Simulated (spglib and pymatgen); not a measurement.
```cif
data_Al4Ca4F20
_chemical_formula_sum 'Ca4 Al4 F20'
_space_group_name_H-M_alt 'C2/c'
_space_group_IT_number 15
_space_group_name_Hall '-C 2yc'
_cell_length_a 8.72988
_cell_length_b 6.30672
_cell_length_c 7.31962
_cell_angle_alpha 90.000
_cell_angle_beta 114.913
_cell_angle_gamma 90.000
loop_
_atom_site_label
_atom_site_type_symbol
_atom_site_symmetry_multiplicity
_atom_site_Wyckoff_symbol
_atom_site_fract_x
_atom_site_fract_y
_atom_site_fract_z
_atom_site_occupancy
Ca1 Ca 4 e 0.00000 0.45493 0.25000 1
Al1 Al 4 a 0.00000 0.00000 0.00000 1
F1 F 8 f 0.22183 0.01764 0.61364 1
F2 F 4 e 0.00000 0.05943 0.25000 1
F3 F 8 f 0.48845 0.21655 0.02775 1
```

Q: Decompose the zone-centre vibrations into irreducible representations and say which are IR or Raman active.

A: Point group 2/m, 14 atoms in the primitive cell, 42 modes. Γ = 8Ag + 10Bg + 11Au + 13Bu. Acoustic: Au + 2Bu. IR active: 10Au + 11Bu. Raman active: 8Ag + 10Bg. Silent: none. (Labels as in phonopy's character tables, standard setting.)

The structure is the DFT-relaxed one (GGA, GGA+U or r2SCAN) of Materials Project entry mp-8836. By spglib and pymatgen, symprec 0.01 Å.
